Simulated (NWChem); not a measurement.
System: CH2FNOSi; SMILES F[Si@H]1N=CO1

NWChem input:

```
start job
memory heap 200 mb stack 900 mb global 1100 mb
geometry units angstroms noautosym nocenter noautoz
  F      0.008243     1.798594    -0.472257
  Si    -0.058336     0.455969     0.403256
  N     -1.109152    -0.849040    -0.139186
  C      0.005960    -1.458819    -0.323864
  O      1.130352    -0.718340    -0.069332
  H     -0.016003     0.839237     1.826233
  H      0.164908    -2.500028    -0.644801
end
basis spherical
  F library def2-svp
  Si library def2-svp
  N library def2-svp
  C library def2-svp
  O library def2-svp
  H library def2-svp
end
dft
  xc b3lyp
  iterations 150
end
cosmo
  do_cosmo_smd true
  solvent toluene
end
task dft energy
```

The geometry was optimised at PBE0/def2-SVP. B3LYP is NWChem's, with the RPA form of VWN correlation. Solvent: toluene.

Level: B3LYP/def2-SVP with SMD (1 M gas to 1 M solution), gas-phase geometry. Reactions with the solvent are ignored.

Give the results of this calculation. (B3LYP/def2-SVP, SMD on the gas-phase geometry.) Quantities: solvation free energy (kcal/mol); cavity-dispersion-structure term (kcal/mol); dipole in solution (D).


```
Property                                     Value
-------------------------------------------  -----
solvation free energy (kcal/mol)              -2.6
cavity-dispersion-structure term (kcal/mol)    0.5
dipole in solution (D)                        1.52
```
